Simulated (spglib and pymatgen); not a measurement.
Space group Pmc2₁ (No. 26); a = 4.2897 Å, b = 20.4533 Å, c = 12.5296 Å, α = 90.00°, β = 90.00°, γ = 90.00°

```csv
atom,site,symmetry,x,y,z
Ba,2b,m..,0.5000,0.0788,0.3182
Ba,2b,m..,0.5000,0.6399,0.2536
Ce,2b,m..,0.5000,0.1188,0.6829
Ce,2b,m..,0.5000,0.4190,0.3758
Sn,2b,m..,0.5000,0.2543,0.1029
Sn,2a,m..,0.0000,0.0930,0.9964
Sn,2a,m..,0.0000,0.2480,0.4986
Sn,2a,m..,0.0000,0.4242,0.0459
Se,2b,m..,0.5000,0.0131,0.0653
Se,2b,m..,0.5000,0.1702,0.9165
Se,2b,m..,0.5000,0.4958,0.0938
Se,2b,m..,0.5000,0.2621,0.3727
Se,2a,m..,0.0000,0.0420,0.7891
Se,2a,m..,0.0000,0.1166,0.5070
Se,2a,m..,0.0000,0.1665,0.1792
Se,2a,m..,0.0000,0.2301,0.7092
Se,2a,m..,0.0000,0.6882,0.4499
Se,2a,m..,0.0000,0.6207,0.0383
Se,2a,m..,0.0000,0.5223,0.3424
Se,2a,m..,0.0000,0.3599,0.2386
```

Question: How many optical modes are there at Γ, of which symmetry, and which show in IR and Raman spectra?

Answer: Point group mm2, 40 atoms in the primitive cell, 120 modes. Γ = 40A1 + 20A2 + 20B1 + 40B2. Acoustic: A1 + B1 + B2. IR active: 39A1 + 19B1 + 39B2. Raman active: 39A1 + 20A2 + 19B1 + 39B2. Silent: none. (Labels as in phonopy's character tables, standard setting.)

Question: State what symmetry allows for the dielectric, piezoelectric and elastic tensors.

Answer: Point group: mm2
Centre of inversion: no
Chiral (Sohncke) group: no
Spontaneous polarisation: allowed, components z
Dielectric tensor: 3 independent; non-zero ε11, ε22, ε33
Piezoelectric tensor: 5 independent; non-zero d15, d24, d31, d32, d33
Elastic tensor: 9 independent; non-zero C11, C12, C13, C22, C23, C33, C44, C55, C66

(Cartesian frame: a along x, b in the xy plane; Voigt indices.)

The structure is the DFT-relaxed one (GGA, GGA+U or r2SCAN) of Materials Project entry mp-1195945. Worked out with spglib and pymatgen to 0.01 Å.
